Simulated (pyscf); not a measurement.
7 gas-phase steps of one pattern: four-centre exchange on the singlet surface, H–H + O–Si or H–H + S–Si broken and H–O + H–Si or H–S + H–Si formed. Single points on ωB97X-D3(BJ)/def2-SVP structures (PySCF, gas phase). Electronic energies in kcal/mol, from the separated reactants; ΔE‡ at ωB97M-D3(BJ)/def2-TZVP, beside the barrier at r²SCAN/def2-TZVP on the same structures. Rows were drawn at random from the steps of this pattern with a verified saddle, stable references and no exit in the data more than 5 kcal/mol lower.

| row | step | ΔE‡(r²SCAN) | ΔE‡ |
|---|---|---|---|
| 1 | H₂N–Si(NH₂)(SH)–I + H₂ → H₂N–SiH(NH₂)–I + H₂S | 50.0 | 54.9 |
| 2 | HO–SiH₂–Si(F)(SiH₃)–SiH₃ + H₂ → F–Si(SiH₃)(SiH₃)–SiH₃ + H₂O | 48.4 | 50.0 |
| 3 | H₃C–Al(OH)–O–Al(OH)–O–SiH₃ + H₂ → H₃C–Al(OH)–O–Al(OH)–OH + SiH₄ | 44.9 | 48.0 |
| 4 | H₂N–Si(NH₂)(OH)–Cl + H₂ → H₂N–SiH(NH₂)–Cl + H₂O | 54.4 | 56.3 |
| 5 | HO–Si(OH)(OH)–OH + H₂ → HO–SiH(OH)–OH + H₂O | 51.5 | 53.4 |
| 6 | HO–SiH₂–O–Si(OH)(OH)–F + H₂ -> HO–Si(OH)(OH)–F + HO–SiH₃ | 54.3 | 57.1 |
| 7 | HO–SiH₂–O–Ti(Cl)(Cl)–Cl + H₂ → HO–Ti(Cl)(Cl)–Cl + HO–SiH₃ | 54.4 | ? |

Q: From a straight line through the complete rows, estimate the missing barrier and say how far the line can be trusted.

A: Over the 6 complete rows the means are +50.6 (ΔE‡(r²SCAN)) and 53.3 (ΔE‡); least squares gives b = 0.93 and a = 6.2 kcal/mol, with residuals of 1.1 kcal/mol (root mean square; largest 2.2, row 1). For row 7: 6.2 + 0.93 × (+54.4) = 56.8 kcal/mol. The computed barrier is 56.0 kcal/mol, 0.8 under the line. The line follows the complete rows closely. Each barrier is that of the saddle found. Elements past Kr carry the def2 core potentials, without spin-orbit coupling.
